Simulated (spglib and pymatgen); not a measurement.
CaCd2: a form to analyse

This cell was written in a non-standard basis with a shifted origin.

```yaml
crystal:
  lattice:
    - [8.05475, 2.68929, -3.11328]
    - [-7.45825, -0.46740, -1.25592]
    - [-3.97305, 4.61718, -0.98470]
  atoms:
    - { symbol: Ca, position: [0.11208, 0.06889, 0.29794] }
    - { symbol: Ca, position: [0.02918, 0.40309, 0.46374] }
    - { symbol: Cd, position: [0.40608, 0.95477, 0.70994] }
    - { symbol: Cd, position: [0.40608, 0.35901, 0.70994] }
    - { symbol: Cd, position: [0.73518, 0.11297, 0.05174] }
    - { symbol: Cd, position: [0.73518, 0.51721, 0.05174] }
```

Question: Reduce this cell to its standard setting and name the space group.

Answer: Orthorhombic, point group mmm, Pearson symbol oI12; the primitive cell holds 6 atoms. Sites, in one of the equivalent choices of origin:

Space group Imma (No. 74); a = 4.9379 Å, b = 7.5777 Å, c = 8.3957 Å, α = β = γ = 90.00°

```tsv
atom	site	symmetry	x	y	z
Ca	4e	mm2	0.0000	0.2500	0.5414
Cd	8h	m..	0.0000	0.0479	0.1645
```

Coordinates from mp-1444 of the Materials Project (computed, not measured). Analysis: spglib and pymatgen, 0.01 Å.
